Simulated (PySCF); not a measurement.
Gas-phase reaction: 2 InCl₂ + 3 InH → 4 InCl + InH₃

Computed with PySCF and rigid-rotor harmonic-oscillator thermochemistry at 1 bar. † marks an energy on the PBE0/def2-TZVP geometry and frequencies. MP2 and CCSD(T) freeze the core. Open shells (unrestricted): InCl₂ (multiplicity 2); the rest are closed-shell singlets. In: scalar-relativistic def2 core potential, no spin-orbit coupling. InCl₂, InH, InH₃: computed as isolated molecules; such fragments, hydroxides, amides, oligomers or adducts are transient or little studied in the gas. MP2 isn't extrapolated to the basis-set limit; its ΔH°(298 K) is -411.3 kJ in def2-SVP and -479.6 kJ in def2-TZVPP. CCSD(T) isn't extrapolated to the basis-set limit; its ΔH°(298 K) is -409.3 kJ in def2-SVP and -446.1 kJ in def2-TZVPP. The harmonic model lacks anharmonicity and excited electronic states, which grow with temperature; levels with a mode under 35 cm⁻¹ are left out. Soft modes under 120 cm⁻¹ make the harmonic entropy rough for InCl₂.

```csv
level,"ΔE electronic, kJ","ΔH°(298 K), kJ","ΔS°(298 K), J/K","ΔG°(2500 K), kJ"
CCSD(T)/def2-SVP†,-421,-409,-29,-330
CCSD(T)/def2-TZVPP†,-458,-446,-29,-367
HF/def2-TZVP†,-383,-371,-29,-291
MP2/def2-SVP†,-423,-411,-29,-332
MP2/def2-TZVPP†,-492,-480,-29,-400
PBE0/def2-SVP†,-445,-433,-29,-353
r2SCAN/def2-TZVP†,-447,-435,-29,-356
LDA/def2-TZVP†,-475,-463,-29,-383
```
ΔH° is lowest at MP2/def2-TZVPP† and highest at HF/def2-TZVP†. No reference value is set beside these.
